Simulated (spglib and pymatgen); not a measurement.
**TmZnPd in Pnma**

Space group Pnma (No. 62); a = 7.0363 Å, b = 4.0316 Å, c = 8.2104 Å, α = 90.00°, β = 90.00°, γ = 90.00°

```tsv
atom	site	symmetry	x	y	z
Tm	4c	.m.	0.0505	0.2500	0.3126
Zn	4c	.m.	0.1301	0.2500	0.9364
Pd	4c	.m.	0.2448	0.2500	0.6230
```

### Question
Do the factor-group analysis of the Γ-point phonons.

### Answer
Point group mmm, 12 atoms in the primitive cell, 36 modes. Γ = 6Ag + 3B1g + 6B2g + 3B3g + 3Au + 6B1u + 3B2u + 6B3u. Acoustic: B1u + B2u + B3u. IR active: 5B1u + 2B2u + 5B3u. Raman active: 6Ag + 3B1g + 6B2g + 3B3g. Silent: 3Au. (Labels as in phonopy's character tables, standard setting.)

Coordinates from mp-1103059 of the Materials Project (computed, not measured). Worked out with spglib and pymatgen to 0.01 Å.
